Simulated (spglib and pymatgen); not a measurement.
MgTi(BiO₃)₂: a form to analyse

```
CELL_PARAMETERS angstrom
      2.81520     1.62536     4.71555
     -2.81520     1.62536     4.71555
      0.00000    -3.25071     4.71555
ATOMIC_POSITIONS crystal
  Mg 0.78620 0.78620 0.78620
  Ti 0.28499 0.28499 0.28499
  Bi 0.50334 0.50334 0.50334
  Bi 0.01051 0.01051 0.01051
  O  0.98728 0.55908 0.12142
  O  0.12142 0.98728 0.55908
  O  0.55908 0.12142 0.98728
  O  0.45481 0.62335 0.08223
  O  0.08223 0.45481 0.62335
  O  0.62335 0.08223 0.45481
```

Question: Determine the space group and list the independent atoms.

Answer: Trigonal, point group 3, Pearson symbol hR10; the primitive cell holds 10 atoms. Sites, in one of the equivalent choices of origin:

Space group R3, hexagonal axes (No. 146); a = 5.630 Å, b = 5.630 Å, c = 14.147 Å, α = 90.00°, β = 90.00°, γ = 120.00°

```csv
atom,site,symmetry,x,y,z
Mg,3a,3.,0.0000,0.0000,0.2138
Ti,3a,3.,0.0000,0.0000,0.7150
Bi,3a,3.,0.0000,0.0000,0.4967
Bi,3a,3.,0.0000,0.0000,0.9895
O,9b,1,0.3302,0.2322,0.1107
O,9b,1,0.0968,0.3621,0.2799
```

Coordinates from mp-1222010 of the Materials Project (computed, not measured). Analysis: spglib and pymatgen, 0.01 Å.
